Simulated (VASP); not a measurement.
# Lattice of Bismuth across functionals and dispersion corrections, part 3 of 3

How close do the usual functionals, with and without dispersion, come to the cell of Bismuth? LASPH is on for some levels and off for others; the table marks which. The start is a cell from a database of measured crystal structures.

VASP 6.6.1, plane waves and PAW; the level of theory is named at each step.

So far. Step 4 (Relaxation with PBE): It ends at 36.57 Å³/atom, +4.3 % from the start, with 0.01 GPa left. The conventional cell has a = 4.593 and c = 12.011 Å. Step 6 (Relaxation with PBE + D3(BJ)): It ends at 34.39 Å³/atom, -1.9 % from the start, with 0.03 GPa left. The conventional cell has a = 4.542 and c = 11.551 Å. Against plain PBE, the dispersion term moves a by -1.1 % and c by -3.8 %.

The database entry behind the starting cell lists a temperature near 78 K, so it need not match the best structure at ambient conditions.

## (7) Relaxation with r2SCAN + rVV10

This step: r2SCAN with rVV10; plane waves and PAW (Bi_d) (VASP 6.6.1).

LUSE_VDW switches on a nonlocal correlation term for dispersion.

File INCAR:

```
SYSTEM = Bi
PREC = Accurate
ENCUT = 520
EDIFF = 1E-06
NELM = 100
ISMEAR = -1
SIGMA = 0.05
LREAL = .FALSE.
ALGO = Normal
METAGGA = R2SCAN
LUSE_VDW = .TRUE.
IVDW_NL = 2
BPARAM = 11.95
CPARAM = 0.0093
LASPH = .TRUE.
NBANDS = 21
LORBIT = 11
LWAVE = .FALSE.
LCHARG = .FALSE.
KPAR = 2
IBRION = 2
NSW = 60
ISIF = 3
EDIFFG = -0.01
```

File POSCAR:

```
Bi
1.0
    2.2675000000      1.3091417354      3.9380000000
   -2.2675000000      1.3091417354      3.9380000000
    0.0000000000     -2.6182834708      3.9380000000
Bi
2
Direct
    0.2340000000      0.2340000000      0.2340000000
    0.7660000000      0.7660000000      0.7660000000
```

File KPOINTS:

```
Automatic mesh
0
Gamma
7 7 7
0 0 0
```

PAW data sets: Bi_d (PBE family, release 64).

On the command line:

```console
> mpirun -np 2 vasp_std
```

Log:

```text
[banner, memory and clock lines left out]
running    2 mpi-ranks, on    1 nodes
[...]
|                                                                             |
|               ----> ADVICE to this user running VASP <----                  |
|                                                                             |
|     You have switched on vdW-DFT.                                           |
|     This routine was written and supplied by Jiri Klimes. We recommend      |
|     that you carefully read and cite the following publications:            |
|       J. Klimes, D.R. Bowler, A. Michelides                                 |
|          J. Phys.: Cond Matt. 22 022201 (2010)                              |
|       J. Klimes, D.R. Bowler, A. Michelides                                 |
|          Phys. Rev. B. 83, 195131 (2011)                                    |
|     and references therein.                                                 |
|                                                                             |

[...]
Total rVV10 correction in eV:      0.8025284    32.2491532
Total rVV10 correction in eV:      0.8025284    32.2491532
DAV:  13    -0.116206756867E+03   -0.43504E-06   -0.96538E-07  1175   0.123E-02
Total rVV10 correction in eV:      0.8025259    32.2491532
Total rVV10 correction in eV:      0.8025259    32.2491532
Total rVV10 correction in eV:      0.8025279    32.2491532
Total rVV10 correction in eV:      0.8025279    32.2491532
   1 F= -.11620676E+03 E0= -.11620634E+03  d E =-.116207E+03
[... from here on, the cycles between the ionic steps are left out ...]
   2 F= -.11620714E+03 E0= -.11620668E+03  d E =-.380958E-03
   3 F= -.11620743E+03 E0= -.11620698E+03  d E =-.673368E-03
   4 F= -.11620743E+03 E0= -.11620698E+03  d E =-.673180E-03
   5 F= -.11620742E+03 E0= -.11620697E+03  d E =-.660126E-03
   6 F= -.11620743E+03 E0= -.11620698E+03  d E =-.672387E-03
   7 F= -.11620751E+03 E0= -.11620704E+03  d E =-.772536E-04
   8 F= -.11620755E+03 E0= -.11620705E+03  d E =-.125134E-03
   9 F= -.11620757E+03 E0= -.11620705E+03  d E =-.131748E-04
 trial-energy change:   -0.000013  1 .order   -0.000020   -0.000042    0.000002
 step:   1.0182(harm=  1.1882)  dis= 0.00080  next Energy=  -116.207568 (dE=-0.134E-04)
 reached required accuracy - stopping structural energy minimisation
```

Run time: 21 min. Hardware: 2 MPI ranks of AMD EPYC 7R43, shared host; peak memory 0.77 GiB; 42 min of CPU time.

Parts of OUTCAR (step 7):

```text
  Total        0.0099764      0.0099764      0.0146784      0.0000000     -0.0000000      0.0000000
  in kB        0.2264170      0.2264170      0.3331279      0.0000000     -0.0000000      0.0000000
  external PRESSURE =       0.2619873 kB  Pullay stress =       0.0000000 kB

 POSITION                                       TOTAL-FORCE (eV/Angst)
 -----------------------------------------------------------------------------------
      0.00000      0.00000      2.78413        -0.000000      0.000000     -0.002043
      0.00000      0.00000      9.10783         0.000000     -0.000000      0.002043
 -----------------------------------------------------------------------------------
    total drift:                                0.000000      0.000000     -0.000000

  FREE ENERGIE OF THE ION-ELECTRON SYSTEM (eV)
  ---------------------------------------------------
  free  energy   TOTEN  =      -116.2075675629 eV

  energy  without entropy=     -116.2065352904  energy(sigma->0) =     -116.20705143

[... 2 parts as in an earlier step ...]

[... 2 further parts left out ...]
[key lines of the parts left out:]
E-fermi :   6.1813
```

It ends at 35.30 Å³/atom, +0.7 % from the start, with 0.03 GPa left. The conventional cell has a = 4.535 and c = 11.892 Å.

## (8) Relaxation with BLYP + D3(BJ)

This step: BLYP with D3(BJ); plane waves and PAW (Bi_d) (VASP 6.6.1).

BLYP comes from molecular chemistry and underbinds dense solids.

INCAR: that of step 7 with these lines changed.

```diff
@@ -9,8 +9,12 @@
 ALGO = Normal
-METAGGA = R2SCAN
-LUSE_VDW = .TRUE.
-IVDW_NL = 2
-BPARAM = 11.95
-CPARAM = 0.0093
-LASPH = .TRUE.
+GGA = B5
+ALDAX = 1
+AGGAX = 1
+AGGAC = 1
+ALDAC = 0
+IVDW = 12
+VDW_S6 = 1
+VDW_S8 = 2.6996
+VDW_A1 = 0.4298
+VDW_A2 = 4.2359
 NBANDS = 21
```

POSCAR is that of step 7.

KPOINTS is that of step 7.

On the command line:

```console
> mpirun -np 2 vasp_std
```

Log:

```text
[banner, memory and clock lines left out]
running    2 mpi-ranks, on    1 nodes
[...]
[... a notice as in an earlier step ...]

 LDA part: xc-table for (Slater(with rela. corr.)+VWN5), standard interpolation
 POSCAR, INCAR and KPOINTS ok, starting setup
[...]
entering main loop
       N       E                     dE             d eps       ncg     rms          rms(c)
DAV:   1     0.308518764370E+03    0.30852E+03   -0.16344E+04  1848   0.171E+03
DAV:   2     0.197232853983E+02   -0.28880E+03   -0.28250E+03  1868   0.447E+02
DAV:   3    -0.549500312931E+01   -0.25218E+02   -0.24859E+02  2208   0.149E+02
DAV:   4    -0.638264582555E+01   -0.88764E+00   -0.88714E+00  2226   0.307E+01
[...]
DAV:   9    -0.639744886731E+01   -0.34734E-04   -0.13424E-04  2495   0.100E-01    0.938E-03
DAV:  10    -0.639745176945E+01   -0.29021E-05   -0.10612E-05  1859   0.259E-02    0.332E-03
DAV:  11    -0.639745243791E+01   -0.66846E-06   -0.15214E-06  1728   0.105E-02
   1 F= -.85999629E+01 E0= -.85994772E+01  d E =-.859996E+01
[... from here on, the cycles between the ionic steps are left out ...]
   2 F= -.86036827E+01 E0= -.86032073E+01  d E =-.371983E-02
   3 F= -.86039761E+01 E0= -.86035032E+01  d E =-.401322E-02
   4 F= -.86067377E+01 E0= -.86063068E+01  d E =-.276163E-02
   5 F= -.86078630E+01 E0= -.86074724E+01  d E =-.388693E-02
   6 F= -.86080828E+01 E0= -.86077132E+01  d E =-.219788E-03
   7 F= -.86081184E+01 E0= -.86077641E+01  d E =-.255327E-03
   8 F= -.86081220E+01 E0= -.86077657E+01  d E =-.258974E-03
   9 F= -.86081156E+01 E0= -.86077529E+01  d E =-.252580E-03
  10 F= -.86081224E+01 E0= -.86077636E+01  d E =-.259381E-03
  11 F= -.86081231E+01 E0= -.86077655E+01  d E =-.260018E-03
  12 F= -.86081787E+01 E0= -.86078388E+01  d E =-.556205E-04
 trial-energy change:   -0.000056  1 .order   -0.000053   -0.000119    0.000013
 step:   0.9763(harm=  0.9763)  dis= 0.00017  next Energy=    -8.608177 (dE=-0.535E-04)
 reached required accuracy - stopping structural energy minimisation
```

The job ended after 6.3 min (2 MPI ranks; peak memory 0.45 GiB; 12 min of CPU time).

OUTCAR, selected parts (step 8):

```text
 Edisp (eV)   -2.22636

 Edisp (eV)   -2.23023

  Total       0.01341     0.01341     0.01074     0.00000     0.00000     0.00000
  in kB       0.31013     0.31013     0.24836     0.00000     0.00000     0.00000
  external pressure =        0.29 kB  Pullay stress =        0.00 kB

 POSITION                                       TOTAL-FORCE (eV/Angst)
 -----------------------------------------------------------------------------------
      0.00000      0.00000      2.74968         0.000000      0.000000     -0.007687
      0.00000      0.00000      8.84566         0.000000     -0.000000      0.007687
 -----------------------------------------------------------------------------------
    total drift:                               -0.000000     -0.000000      0.000000

  FREE ENERGIE OF THE ION-ELECTRON SYSTEM (eV)
  ---------------------------------------------------
  free  energy   TOTEN  =        -8.6081786806 eV

  energy  without entropy=       -8.6074989585  energy(sigma->0) =       -8.60783882

[... 2 parts as in an earlier step ...]

[... 2 further parts left out ...]
[key lines of the parts left out:]
E-fermi :   6.9384
```

It ends at 34.65 Å³/atom, -1.2 % from the start, with 0.03 GPa left. The conventional cell has a = 4.550 and c = 11.595 Å.

## (9) Relaxation with rev-vdW-DF2

This step: rev-vdW-DF2; plane waves and PAW (Bi_d) (VASP 6.6.1).

rev-vdW-DF2 revises the exchange of vdW-DF2 for solids.

File INCAR:

```
SYSTEM = Bi
PREC = Accurate
ENCUT = 520
EDIFF = 1E-06
NELM = 100
ISMEAR = -1
SIGMA = 0.05
LREAL = .FALSE.
ALGO = Normal
GGA = MK
AGGAC = 0
LUSE_VDW = .TRUE.
PARAM1 = 0.1234
PARAM2 = 0.711357
ZAB_VDW = -1.8867
LASPH = .TRUE.
NBANDS = 21
LORBIT = 11
LWAVE = .FALSE.
LCHARG = .FALSE.
KPAR = 2
IBRION = 2
NSW = 60
ISIF = 3
EDIFFG = -0.01
```

POSCAR is that of step 8.

KPOINTS is that of step 8.

On the command line:

```console
> mpirun -np 2 vasp_std
```

Log:

```text
[banner, memory and clock lines left out]
running    2 mpi-ranks, on    1 nodes
[...]
[... a notice as in an earlier step ...]

 [... a notice as in an earlier step ...]

 LDA part: xc-table for (Slater+PW92), standard interpolation
 POSCAR, INCAR and KPOINTS ok, starting setup
[...]
entering main loop
       N       E                     dE             d eps       ncg     rms          rms(c)
DAV:   1     0.310609596266E+03    0.31061E+03   -0.16354E+04  1848   0.172E+03
DAV:   2     0.240604812692E+02   -0.28655E+03   -0.28021E+03  1878   0.447E+02
DAV:   3    -0.990755993777E+00   -0.25051E+02   -0.24696E+02  2228   0.148E+02
DAV:   4    -0.187508100175E+01   -0.88433E+00   -0.88391E+00  2242   0.304E+01
[...]
DAV:   8    -0.190791439816E+01   -0.20271E-03   -0.13042E-03  2101   0.392E-01    0.229E-02
DAV:   9    -0.190793452850E+01   -0.20130E-04   -0.54755E-05  2661   0.580E-02    0.932E-03
DAV:  10    -0.190793366895E+01    0.85954E-06   -0.69593E-06  1852   0.262E-02
   1 F= -.19079337E+01 E0= -.19072907E+01  d E =-.190793E+01
[... from here on, the cycles between the ionic steps are left out ...]
   2 F= -.19117559E+01 E0= -.19110455E+01  d E =-.382223E-02
   3 F= -.19139880E+01 E0= -.19133050E+01  d E =-.605431E-02
   4 F= -.19139851E+01 E0= -.19133010E+01  d E =-.605148E-02
   5 F= -.19139770E+01 E0= -.19132920E+01  d E =-.604335E-02
   6 F= -.19143247E+01 E0= -.19136435E+01  d E =-.347655E-03
   7 F= -.19148730E+01 E0= -.19142002E+01  d E =-.895955E-03
   8 F= -.19148958E+01 E0= -.19142243E+01  d E =-.918763E-03
   9 F= -.19149818E+01 E0= -.19143440E+01  d E =-.860551E-04
  10 F= -.19149889E+01 E0= -.19143579E+01  d E =-.931285E-04
  11 F= -.19149900E+01 E0= -.19143721E+01  d E =-.942239E-04
  12 F= -.19149921E+01 E0= -.19143935E+01  d E =-.207095E-05
  13 F= -.19150135E+01 E0= -.19144063E+01  d E =-.235438E-04
[...]
reached required accuracy - stopping structural energy minimisation
```

It took 13 min on 2 MPI ranks; peak memory 0.94 GiB.

Parts of OUTCAR (step 9):

```text
  Total       -0.0104387     -0.0104387     -0.0035145      0.0000000     -0.0000000      0.0000000
  in kB       -0.2353680     -0.2353680     -0.0792438      0.0000000     -0.0000000      0.0000000
  external PRESSURE =      -0.1833266 kB  Pullay stress =       0.0000000 kB

 POSITION                                       TOTAL-FORCE (eV/Angst)
 -----------------------------------------------------------------------------------
      0.00000      0.00000      2.77595         0.000000      0.000000      0.003737
      0.00000      0.00000      9.00443         0.000000     -0.000000     -0.003737
 -----------------------------------------------------------------------------------
    total drift:                                0.000000     -0.000000      0.000000

  FREE ENERGIE OF THE ION-ELECTRON SYSTEM (eV)
  ---------------------------------------------------
  free  energy   TOTEN  =        -1.9150135461 eV

  energy  without entropy=       -1.9137990718  energy(sigma->0) =       -1.91440631

[... 2 parts as in an earlier step ...]

[... 2 further parts left out ...]
[key lines of the parts left out:]
E-fermi :   6.0003
```

It ends at 35.53 Å³/atom, +1.3 % from the start, with -0.02 GPa left. The conventional cell has a = 4.571 and c = 11.780 Å.

## (10) The cells as a table

This step: relaxed cells at several levels; plane waves and PAW (VASP 6.6.1).

This step runs nothing: it gathers the runs above.

Lengths are those of the conventional cell; cost is the wall time of each run, as given at its step, times its ranks, without the set-up around it; LASPH differs between rows, which moves results and costs too. Results by level, by row:

```csv
level,volume (Å³/atom),change from the start (%),a (Å),c (Å),cost (core minutes),LASPH
LDA,33.48,-4.5,4.505,11.43,10.1,off
PBEsol,34.22,-2.4,4.531,11.55,8.67,off
PBE,36.57,4.3,4.593,12.01,7.5,off
PBE + D3(BJ),34.39,-1.9,4.542,11.55,6.7,off
r2SCAN + rVV10,35.3,0.7,4.535,11.89,42.5,on
BLYP + D3(BJ),34.65,-1.2,4.55,11.6,12.5,off
rev-vdW-DF2,35.53,1.3,4.571,11.78,26.6,on
```

## (11) Results

| Item | Value |
| --- | --- |
| volume, LDA | 33.48 Å³/atom |
| volume, PBEsol | 34.22 Å³/atom |
| volume, PBE | 36.57 Å³/atom |
| volume, PBE + D3(BJ) | 34.39 Å³/atom |
| volume, r2SCAN + rVV10 | 35.30 Å³/atom |
| volume, BLYP + D3(BJ) | 34.65 Å³/atom |
| volume, rev-vdW-DF2 | 35.53 Å³/atom |

**Reading.** For Bismuth the levels give volumes between 33.48 Å³/atom (LDA) and 36.57 Å³/atom (PBE), a spread of 9.2 %, while the cost of the finished runs spans a factor of 6.3. Against the volume of the start, a cell from experiment, r2SCAN + rVV10 comes nearest (+0.7 %) and LDA lies farthest (-4.5 %); thermal expansion is in that cell alone. Within 2 % of it: PBE + D3(BJ), r2SCAN + rVV10, BLYP + D3(BJ) and rev-vdW-DF2. The costs hold the number of ionic steps as well as the price of the functional. Against the listed lengths the levels give a from -0.7 % to +1.3 % and c from -3.2 % to +1.7 %. Adding D3(BJ) to PBE changes the volume by -6.0 % (a by -1.1 % and c by -3.8 %). Within 0.02 Å all end in space group R-3m; the runs can't lower the symmetry of the start. Spin-orbit coupling is left out. LASPH is on for some levels and off for others, so differences between them are not the functional's alone. Not obtained: r2SCAN, because the run hit its time limit. Each is a single relaxation on the plane waves of the start cell, so larger changes of volume carry a basis-set error that was not tested here. Zero-point and thermal expansion are not included.

[Lines on the potential files, build, host, timing and source positions are cut from VASP's logs without a mark.]

[Logs are printed without paths, hosts, clocks, repeated set-up lines and the standing remarks that a program may print on its own settings, such as how far it seeks lower states.]

[Hosts, paths, dates, database ids (printed as entryN), source tags and the programs' standing remarks are cut or masked in the printed files.]

[A measured line is paired with the nearest computed mode of its activity, which favours agreement.]

[In band tables of VASP the shares of atoms and orbitals are scaled to a sum of 1 inside the atoms' spheres.]
